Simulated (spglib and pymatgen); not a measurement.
This cell was written in a non-standard basis with a shifted origin.

```cif
data_Ba2CuO6Te
_chemical_formula_sum 'Ba2 Cu1 O6 Te1'
_space_group_name_H-M_alt 'P 1'
_space_group_IT_number 1
_cell_length_a 10.37738
_cell_length_b 5.59722
_cell_length_c 13.69222
_cell_angle_alpha 101.794
_cell_angle_beta 156.401
_cell_angle_gamma 57.359
loop_
_space_group_symop_operation_xyz
  'x, y, z'
loop_
_atom_site_label
_atom_site_type_symbol
_atom_site_fract_x
_atom_site_fract_y
_atom_site_fract_z
_atom_site_occupancy
Ba1 Ba 0.43122 0.05193 0.60920 1
Ba2 Ba 0.93122 0.55193 0.60920 1
Cu1 Cu 0.18122 0.80193 0.60920 1
O1 O 0.39696 0.08078 0.08636 1
O2 O 0.46231 0.52084 0.60920 1
O3 O 0.90013 0.08302 0.60920 1
O4 O 0.91319 0.05253 0.09718 1
O5 O 0.96548 0.52308 0.13204 1
O6 O 0.44925 0.55133 0.12122 1
Te1 Te 0.68122 0.30193 0.60920 1
```

Q: What is the symmetry of this crystal? Give space group, standard cell and sites.

A: Tetragonal, point group 4/m, Pearson symbol tI20; the primitive cell holds 10 atoms. Sites, in one of the equivalent choices of origin:

Space group I4/m (No. 87); a = b = 5.597 Å, c = 8.738 Å, α = β = γ = 90.00°

```
atom  site  symmetry       x       y       z
----  ----  --------  ------  ------  ------
Ba      4d      -4..  0.0000  0.5000  0.2500
Cu      2a     4/m..  0.0000  0.0000  0.0000
Te      2b     4/m..  0.0000  0.0000  0.5000
O       8h       m..  0.2614  0.2440  0.0000
O       4e       4..  0.0000  0.0000  0.2811
```

Structure: Materials Project mp-10335, relaxed with DFT. Worked out with spglib and pymatgen to 0.01 Å.
